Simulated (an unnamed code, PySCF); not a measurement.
Potential energy surface of H2Si, triplet (an excited state: the ground state is a singlet): symmetric bend, bond length relaxed. Scanned: H-Si-H angle. Other coordinates (Si-H bond length) were minimised at PBE0/def2-TZVP.

Levels of theory: UHF/def2-TZVP (unnamed code); NEVPT2/def2-TZVP = unnamed code with SC NEVPT2 on CASSCF(6,6)/def2-TZVP, frozen core; UKS-B3LYP/LANL2DZ = PySCF with unrestricted B3LYP/LANL2DZ, with its core potentials past Ne; FCI/def2-TZVP = full CI/def2-TZVP, frozen core run with the unnamed code.

Energies relative to the lowest point of each profile, in kcal/mol:

```tsv
a / °	UHF/def2-TZVP	NEVPT2/def2-TZVP	UKS-B3LYP/LANL2DZ
171.83	27.1	21.3	17.9
163.82	21.5	17.0	15.0
154.91	14.8	11.7	10.7
149.69	11.2	8.8	8.2
141.39	6.3	4.9	4.6
123.31	0.4	0.2	0.1
117	0.0	0.0	0.0
107.94	1.2	1.2	1.3
98.18	5.1	4.6	4.9
91.89	9.1	8.2	8.5
82.58	17.6	15.6	16.2
68.78	36.2	31.8	33.2
```

Question: What does FCI/def2-TZVP give at the same points?

Answer: 171.83: 22.3; 163.82: 17.9; 154.91: 12.3; 149.69: 9.3; 141.39: 5.2; 123.31: 0.2; 117: 0.0; 107.94: 1.2; 98.18: 4.8; 91.89: 8.4; 82.58: 15.9; 68.78: 32.4 (kcal/mol).

The scan ran from 180.0 to 60.0; beyond the range shown the relaxed coordinates jump or full CI changes its symmetry label.
